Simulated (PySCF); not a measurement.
C2H3ClO2Si. Atoms are numbered in the order given.

```xyz
9

Cl     2.0116    -0.4505     0.0000
Si     0.2893     0.6557     0.0000
O     -0.7458     0.2065     1.2459
C     -1.8214    -0.4309     0.6697
C     -1.8214    -0.4309    -0.6697
O     -0.7458     0.2065    -1.2459
H      0.6520     2.0825     0.0000
H     -2.5549    -0.8684     1.3448
H     -2.5549    -0.8684    -1.3448
```

Coordinates come from a PBE0-D3(BJ)/def2-SVP optimisation. This is a generated structure with no PubChem entry under its InChIKey; it may be hypothetical.

Computed with PBE/def2-TZVP (PySCF).

ESP charges are fitted to the potential on shells at 1.4 to 2.0 van der Waals radii. Atomic charges (e):

```json
[
 {"atom": "Cl1", "Mulliken": "-0.19", "IAO": "-0.29", "ESP fit": "-0.08", "Löwdin": "[?]", "meta-Löwdin": "-0.26"},
 {"atom": "Si2", "Mulliken": "0.57", "IAO": "1.26", "ESP fit": "0.32", "Löwdin": "[?]", "meta-Löwdin": "1.14"},
 {"atom": "O3", "Mulliken": "-0.29", "IAO": "-0.56", "ESP fit": "-0.18", "Löwdin": "[?]", "meta-Löwdin": "-0.53"},
 {"atom": "C4", "Mulliken": "-0.03", "IAO": "-0.04", "ESP fit": "-0.13", "Löwdin": "-0.31", "meta-Löwdin": "-0.01"},
 {"atom": "C5", "Mulliken": "-0.03", "IAO": "-0.04", "ESP fit": "-0.13", "Löwdin": "-0.31", "meta-Löwdin": "-0.01"},
 {"atom": "O6", "Mulliken": "-0.29", "IAO": "-0.56", "ESP fit": "-0.18", "Löwdin": "[?]", "meta-Löwdin": "-0.53"},
 {"atom": "H7", "Mulliken": "0.00", "IAO": "-0.12", "ESP fit": "0.04", "Löwdin": "-0.03", "meta-Löwdin": "-0.09"},
 {"atom": "H8", "Mulliken": "0.13", "IAO": "0.17", "ESP fit": "0.17", "Löwdin": "0.14", "meta-Löwdin": "0.14"},
 {"atom": "H9", "Mulliken": "0.13", "IAO": "0.17", "ESP fit": "0.17", "Löwdin": "0.14", "meta-Löwdin": "0.14"}
]
```

Task: Complete the blanks. (An estimate is asked for; the answer gives what the named calculation found.)

Result: 
- Cl1, Löwdin: 0.27
- Si2, Löwdin: -0.19
- O3, Löwdin: 0.15
- O6, Löwdin: 0.15

Computed Mayer and Wiberg (Löwdin basis) orders of the bonds:
```csv
bond,Mayer,Wiberg
Cl1–Si2,1.23,1.90
Si2–O3,1.14,1.42
O3–C4,1.04,1.55
C4–C5,1.80,2.02
Si2–O6,1.14,1.42
C5–O6,1.04,1.55
Si2–H7,0.92,0.92
C4–H8,0.95,0.87
C5–H9,0.95,0.87
```
